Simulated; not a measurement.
Complexes with Cl (SMILES), at minima found by a random search and relaxed with B3LYP-D3(BJ)/def2-TZVP or GFN2-xTB; rigid monomers, counterpoise for basis-set methods; #1 marks a second minimum.

Comparison levels: MP2/CBS(aug-cc-pV(D+d)Z, aug-cc-pV(T+d)Z) + ΔCCSD(T)/aug-cc-pV(D+d)Z for Cl ··· C[SiH3] #1; MP2/CBS(aug-cc-pV(T+d)Z, aug-cc-pV(Q+d)Z) + ΔCCSD(T)/aug-cc-pV(D+d)Z for Cl ··· [SiH3]Cl #1; MP2/CBS(aug-cc-pV(T+d)Z, aug-cc-pV(Q+d)Z) + ΔCCSD(T)/aug-cc-pV(T+d)Z for Cl ··· [SiH4] #1; MP2/CBS(def2-TZVPPD, def2-QZVPPD) + ΔCCSD(T)/def2-TZVPPD for Cl ··· [GeH4] #1. Inner cores are frozen. CBS: X⁻³ on the correlation energy. It has limits of its own.

Codes: unnamed code, PySCF. Each number belongs to the level named with it.

The interaction energy at the comparison level (kcal/mol): Cl ··· [GeH4] #1 -0.98; Cl ··· [SiH3]Cl #1 -2.61; Cl ··· C[SiH3] #1 -1.80; Cl ··· [SiH4] #1 -0.95.

Problem. Over this set, order BHLYP-D4/def2-TZVPPD, revPBE/def2-TZVPPD, B2PLYP/def2-TZVPPD, BLYP-D4/def2-TZVPPD by how close they come to the comparison level (mean absolute difference, smallest first), and give the mean signed difference. Selection: by lot among our light main-group runs that have an unflagged CCSD(T) value of triple-zeta quality or better and a small T1.

Solution. BHLYP-D4/def2-TZVPPD (0.130, signed -0.130 kcal/mol), BLYP-D4/def2-TZVPPD (0.227, signed -0.065 kcal/mol), B2PLYP/def2-TZVPPD (0.868, signed 0.868 kcal/mol), revPBE/def2-TZVPPD (1.808, signed 1.808 kcal/mol)
